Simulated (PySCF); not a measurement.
Gas-phase reaction: 2 BF(OH)2 + 5 BO ⇌ 3 B2O3 + 2 HF + BH2

Method: PySCF energies plus ideal-gas RRHO corrections (1 bar). S°(298 K) at PBE0/def2-TZVP differs from the NASA 1993 table for BH2 (+14 J/mol/K); whether the harmonic model or the table's entry is off was not settled. † marks an energy on the PBE0/def2-TZVP geometry and frequencies; other levels use their own. MP2 and CCSD(T) freeze the core. 6-31G* has spherical d functions here. Open shells (unrestricted): BO (multiplicity 2), BH2 (multiplicity 2); the rest are closed-shell singlets. B3LYP is the form with VWN-RPA correlation. BF(OH)2: computed as isolated molecules; such fragments, hydroxides, amides, oligomers or adducts are transient or little studied in the gas. MP2 isn't extrapolated to the basis-set limit; its ΔH°(298 K) is -673.8 kJ in def2-SVP and -682.8 kJ in def2-TZVPP. CCSD(T) isn't extrapolated to the basis-set limit; its ΔH°(298 K) is -638.6 kJ in def2-SVP and -648.8 kJ in def2-TZVPP. The harmonic model lacks anharmonicity and excited electronic states, which grow with temperature; levels with a mode under 35 cm⁻¹ are left out. Internal rotation in BF(OH)2 is treated as a harmonic vibration of one conformer, which makes the entropy rough. Soft modes under 120 cm⁻¹ make the harmonic entropy rough for B2O3. Warning, point group unlike the PBE0 one: B2O3 (PBE/def2-SVP).

ΔH° and ΔS° at 298 K: B3LYP/6-31G* -703 kJ, -166 J/K; B3LYP/def2-TZVP† -714 kJ, -172 J/K; CCSD(T)/def2-TZVPP† -649 kJ, -172 J/K; MP2/def2-SVP† -674 kJ, -172 J/K; PBE/def2-SVP -663 kJ, -159 J/K.

With the heat capacities included, give log10 K (1 bar) at 500, 600, 1000, 1400, 1800 K from B3LYP/6-31G*, B3LYP/def2-TZVP†, CCSD(T)/def2-TZVPP†, MP2/def2-SVP†, PBE/def2-SVP.


```
T (K)  B3LYP/6-31G*  B3LYP/def2-TZVP†  CCSD(T)/def2-TZVPP†  MP2/def2-SVP†  PBE/def2-SVP
-----  ------------  ----------------  -------------------  -------------  ------------
500            64.9              65.7                 58.9           61.5          61.2
600            52.7              53.4                 47.7           49.9          49.8
1000           28.5              28.7                 25.3           26.6          27.1
1400           18.1              18.2                 15.8           16.7          17.5
1800           12.4              12.4                 10.5           11.2          12.3
```
